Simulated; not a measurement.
Output of an unnamed-code run (abridged):

```
WARN basis.ecutwfc = 420 eV, the default
WARN dft: RAYON_NUM_THREADS=1 ignored (pool sized by the plan → 1); use --threads N
scf.n_bands auto-derived: 45 (N_el = 72.0; filled up to band 36; 44 by the electrons, moments and atoms)
Pseudopotentials: kind: paw
Pseudopotential: Zn, paw, valence charge 12
Pseudopotential: S, paw, valence charge 6
Crystal: 8 atoms, lattice volume = 327.870 Å³
Basis set: ecut = 420 eV, 6435 PW (Γ), exchange–correlation on 54×54×360 points (8 copies of the dense FFT grid, shifted against one another)
Bands: 45, of which v1, the nominal top of the filled ones, is band 36 counted from 1 (35 counted from 0)
Symmetry: 1 space group operations
Space group: P1 (ITA 1), of the structure as read, at distance tolerance 6.9e-5 Å
k-points: 25 of 49 (time reversal used)
Initial density: superposition of atomic densities (neutral atoms: chi_scale 0, normalization atom), corrected by the library's trained network
Initial wavefunctions: pseudopotential atomic-orbital guess
Eigensolver: davidson
Functional: x = pbe(κ = 0.804, μ = 0.2195149727645171), c = pbe(β = 0.06672455060314922)
SCF iter   1: F=—  HF=-16889.141664 eV  |F-HF|=—  |Δ(HF+E_count)|=         —  Δρ=7.42e-3  dr2=6.37e0  ethr=1.77e-3  ⟨swp⟩=11.9  Hψ=6544  notcnv=0
all-band conjugate gradients solve this SCF's bands
preconditioner: auto → Resta (q_TF=auto, 2.119 Å⁻¹)
SCF iter   2: F=—  HF=-16892.179860 eV  |F-HF|=—  |Δ(HF+E_count)|=    3.04e0  Δρ=3.63e-2  dr2=1.45e2  ethr=1.77e-3  ⟨swp⟩=5.6  Hψ=1971  notcnv=0  defer=22  recentre
preconditioner: auto → LDOS
SCF iter   3: F=—  HF=-16888.927104 eV  |F-HF|=—  |Δ(HF+E_count)|=    3.25e0  Δρ=5.89e-3  dr2=4.65e0  ethr=1.77e-3  ⟨swp⟩=4.0  Hψ=1872  notcnv=0
SCF iter   4: F=—  HF=-16888.714937 eV  |F-HF|=—  |Δ(HF+E_count)|=   2.12e-1  Δρ=2.65e-3  dr2=4.50e-1  ethr=1.77e-3  ⟨swp⟩=2.4  Hψ=1392  notcnv=0  defer=26
SCF iter   5: F=—  HF=-16888.704796 eV  |F-HF|=—  |Δ(HF+E_count)|=   1.01e-2  Δρ=1.44e-3  dr2=1.83e-1  ethr=6.25e-4  ⟨swp⟩=1.0  Hψ=1105  notcnv=0  defer=26
SCF iter   6: F=—  HF=-16888.701277 eV  |F-HF|=—  |Δ(HF+E_count)|=   3.52e-3  Δρ=1.09e-3  dr2=5.14e-2  ethr=2.54e-4  ⟨swp⟩=1.0  Hψ=1097  notcnv=0  defer=26
SCF iter   7: F=—  HF=-16888.699998 eV  |F-HF|=—  |Δ(HF+E_count)|=   1.28e-3  Δρ=5.01e-4  dr2=1.74e-2  ethr=7.14e-5  ⟨swp⟩=1.5  Hψ=1330  notcnv=0  defer=24
SCF iter   8: F=—  HF=-16888.699587 eV  |F-HF|=—  |Δ(HF+E_count)|=   4.11e-4  Δρ=1.24e-4  dr2=9.89e-4  ethr=2.41e-5  ⟨swp⟩=1.0  Hψ=1099  notcnv=0  defer=24
SCF iter   9: F=—  HF=-16888.699573 eV  |F-HF|=—  |Δ(HF+E_count)|=   1.44e-5  Δρ=4.65e-5  dr2=2.54e-5  ethr=1.37e-6  ⟨swp⟩=1.0  Hψ=1099  notcnv=0  defer=24
SCF iter  10: F=—  HF=-16888.699617 eV  |F-HF|=—  |Δ(HF+E_count)|=   4.44e-5  Δρ=1.70e-5  dr2=1.02e-6  ethr=3.52e-8  ⟨swp⟩=2.6  Hψ=1940  notcnv=0  defer=24
SCF iter  11: F=—  HF=-16888.699618 eV  |F-HF|=—  |Δ(HF+E_count)|=   5.86e-7  Δρ=1.96e-5  dr2=9.66e-6  ethr=1.41e-9  ⟨swp⟩=2.0  Hψ=1887  notcnv=0  defer=24
SCF iter  12: F=—  HF=-16888.699617 eV  |F-HF|=—  |Δ(HF+E_count)|=   5.02e-7  Δρ=3.59e-6  dr2=5.22e-7  ethr=1.41e-9  ⟨swp⟩=2.0  Hψ=1818  notcnv=0  defer=24
SCF iter  13: F=-16888.699617 eV  HF=-16888.699617 eV  |F-HF|=7.34e-9  |Δ(HF+E_count)|=   3.54e-9  Δρ=8.31e-7  dr2=6.17e-9  ethr=1.39e-10  ⟨swp⟩=14.9  Hψ=5298  notcnv=0
SCF 1 converged in 13 iterations: F = -16888.699617 eV  dr2 = 6.17e-9
SCF converged after 13 iterations
Free energy (F): -16888.699617 eV
Harris-Foulkes:  -16888.699617 eV  (|F-HF|=7.34e-9)
Internal energy: -16888.521591 eV  (E = F + TS)
E sigma→0 (E₀):  -16888.610604 eV
Entropy (-TS):   -0.178026 eV (-22.253 meV/atom)
Fermi energy:    0.644076 eV
--- Per-component energies (eV) ---
  E_band       = -418.435713
  E_kinetic    = 951.790830
  E_local      = -55368.294845  (includes V_loc(G=0)·N_el)
  E_nonlocal   = 2569.706404
  E_hartree    = 26795.346779
  E_xc         = -936.387159
  E_vxc        = -556.405084  (∫ρ·V_xc dr)
  E_paw        = -9712.054053  (= ΣΔE_a)
  E_vpaw       = -1605.933074  (= ΣTr[D̂ρ^β])
  E_aug_tail   = -0.001458  (compensation charges beyond the density's cutoff)
  E_ewald      = 18811.371910
  E_smearing   = -0.178026  (= −TS)
  E_closure    = 0.000000  (closes the sum)
  Σ components = -16888.699617   (vs F -16888.699617, Δ=0.00e0)
--- Forces (eV/Å), atoms counted from 1 ---
  atom   1  Zn    -0.21290996     0.65258931    -0.40151062
  atom   2  Zn     0.00093841     0.12877360    -0.71929732
  atom   3  Zn    -0.72996689     0.06149877    -0.24887439
  atom   4  Zn    -0.12477522     0.16028898    -1.36417620
  atom   5  S      0.01291705    -0.11384279     0.40139966
  atom   6  S      0.18397811    -0.69102891    -0.22507923
  atom   7  S      0.12485866    -0.13993109     1.12551036
  atom   8  S      0.74495796    -0.05834716     1.43201235
  max |Σ_I F_I| component: 1.54e-5 eV/Å
--- Stress (GPa, compression-positive) ---
        0.762186      -0.371988      -0.378449
       -0.371988       0.293757       0.371343
       -0.378449       0.371343       2.516646
  P = ⅓ Tr σ = 1.1909 GPa (11.909 kbar)
  The stress holds the Pulay correction. Without it, at fixed plane waves, as pw.x and ABINIT print it: P = 1.1596 GPa
--- Band table (eV; the first three rows and the last of 25) ---
  k-point 0: bands = ["-14.5645", "-13.3459", "-12.5844", "-11.0717", "-8.0785", "-7.9696", "-7.8797", "-7.5801", "-7.5769", "-7.1167", "-7.0894", "-7.0538", "-6.7418", "-6.7350", "-6.4383", "-6.3634", "-6.3337", "-5.9166", "-5.9110", "-5.6803", [...]
  k-point 1: bands = ["-14.4496", "-13.2290", "-12.4842", "-10.9611", "-8.0702", "-7.9312", "-7.8604", "-7.5859", "-7.5744", "-7.1194", "-7.0655", "-7.0259", "-6.7536", "-6.7358", "-6.4062", "-6.3603", "-6.2997", "-5.9463", "-5.9131", "-5.5556", [...]
  k-point 2: bands = ["-14.1695", "-12.9427", "-12.2472", "-10.6934", "-8.0340", "-7.8737", "-7.7735", "-7.5896", "-7.5564", "-7.1184", "-6.9910", "-6.9648", "-6.7844", "-6.7097", "-6.3518", "-6.3328", "-6.1978", "-5.9525", "-5.8989", "-5.3904", [...]
  k-point 24: bands = ["-13.9953", "-12.7408", "-12.0675", "-10.5205", "-7.9723", "-7.9252", "-7.6650", "-7.5757", "-7.5290", "-7.0918", "-6.9824", "-6.8884", "-6.7762", "-6.6795", "-6.3087", "-6.2326", "-6.0804", "-5.9535", "-5.8814", "-5.5681", [...]
```

The structure:

```xyz
8
Lattice="3.8058 0.0000 0.0000 -1.9029 3.2959 0.0000 0.0000 0.0000 26.1384" Properties=species:S:1:pos:R:3 pbc="T T T"
Zn     0.0457     2.1498    11.9001
Zn     1.8924     1.0909     8.8679
Zn     0.0529     2.2174    18.0614
Zn     1.9034     1.0596    15.0333
S     -0.0105     2.2190     7.9868
S      1.9266     1.1557    11.2372
S     -0.0262     2.1899    14.1928
S      1.8273     1.1014    17.2737
```

Write an input that gives this output.

Other spellings and defaults could give the same log, and not every line can be read from it. The input that was run (DFT, PBE, plane waves, default PAW files):

Input for a build of the unnamed code from before 0.2:
```yaml
# ZnS
crystal:
  lattice:
    - [3.805800, 0.000000, 0.000000]
    - [-1.902900, 3.295919, 0.000000]
    - [0.000000, 0.000000, 26.138400]
  atoms:
    - { symbol: Zn, position_ang: [0.045662, 2.149822, 11.900082] }
    - { symbol: Zn, position_ang: [1.892379, 1.090920, 8.867949] }
    - { symbol: Zn, position_ang: [0.052868, 2.217412, 18.061425] }
    - { symbol: Zn, position_ang: [1.903442, 1.059589, 15.033344] }
    - { symbol: S, position_ang: [-0.010544, 2.218987, 7.986823] }
    - { symbol: S, position_ang: [1.926623, 1.155691, 11.237160] }
    - { symbol: S, position_ang: [-0.026174, 2.189871, 14.192811] }
    - { symbol: S, position_ang: [1.827345, 1.101381, 17.273745] }
kpoints:
  mp_grid: { grid: [7, 7, 1] }
hamiltonian:
  xc: pbe
  pseudopotentials: { kind: paw }
scf:
  occupations: { method: fermi_dirac, width: 0.136 }
output:
  forces: true
  eigenvalues: true
  stress: true
```

The starting cell comes from a database of computed structures (which also holds hypothetical and non-ambient phases and stackings), without a prior relaxation at this level. The slab is cut from that crystal, and its faces are unrelaxed. Its atoms were displaced at random. Spin polarisation is off, though cut faces can carry moments; the slab shows no gap. The two faces of this cut differ, and no dipole correction was used. Forces in this geometry exceed 1 eV/Å.

The unnamed code is an electronic-structure program.
